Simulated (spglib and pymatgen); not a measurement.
# Sc$_{6}$ReO$_{12}$: a form to analyse

Input:

```yaml
crystal:
  lattice:
    - [4.67144, 2.69706, 2.92605]
    - [-4.67144, 2.69706, 2.92605]
    - [0.00000, -5.39411, 2.92605]
  atoms:
    - { symbol: Sc, position: [0.39174, 0.67114, 0.85574] }
    - { symbol: Sc, position: [0.60826, 0.32886, 0.14426] }
    - { symbol: Sc, position: [0.85574, 0.39174, 0.67114] }
    - { symbol: Sc, position: [0.14426, 0.60826, 0.32886] }
    - { symbol: Sc, position: [0.67114, 0.85574, 0.39174] }
    - { symbol: Sc, position: [0.32886, 0.14426, 0.60826] }
    - { symbol: Re, position: [0.00000, 0.00000, 0.00000] }
    - { symbol: O, position: [0.17778, 0.41801, 0.58681] }
    - { symbol: O, position: [0.82222, 0.58199, 0.41319] }
    - { symbol: O, position: [0.58681, 0.17778, 0.41801] }
    - { symbol: O, position: [0.41319, 0.82222, 0.58199] }
    - { symbol: O, position: [0.41801, 0.58681, 0.17778] }
    - { symbol: O, position: [0.58199, 0.41319, 0.82222] }
    - { symbol: O, position: [0.69601, 0.90202, 0.04453] }
    - { symbol: O, position: [0.30399, 0.09798, 0.95547] }
    - { symbol: O, position: [0.04453, 0.69601, 0.90202] }
    - { symbol: O, position: [0.95547, 0.30399, 0.09798] }
    - { symbol: O, position: [0.90202, 0.04453, 0.69601] }
    - { symbol: O, position: [0.09798, 0.95547, 0.30399] }
```

Determine the space group and list the independent atoms.

Trigonal, point group -3, Pearson symbol hR19; the primitive cell holds 19 atoms. Sites, in one of the equivalent choices of origin:

Space group R-3, hexagonal axes (No. 148); a = b = 9.343 Å, c = 8.778 Å, α = β = 90.00°, γ = 120.00°

```
atom  site  symmetry       x       y       z
----  ----  --------  ------  ------  ------
Sc     18f         1  0.3017  0.4189  0.0271
Re      3a       -3.  0.0000  0.0000  0.0000
O      18f         1  0.0238  0.2164  0.3942
O      18f         1  0.1848  0.1637  0.1191
```

Structure: Materials Project mp-13191, relaxed with DFT. By spglib and pymatgen, symprec 0.01 Å.
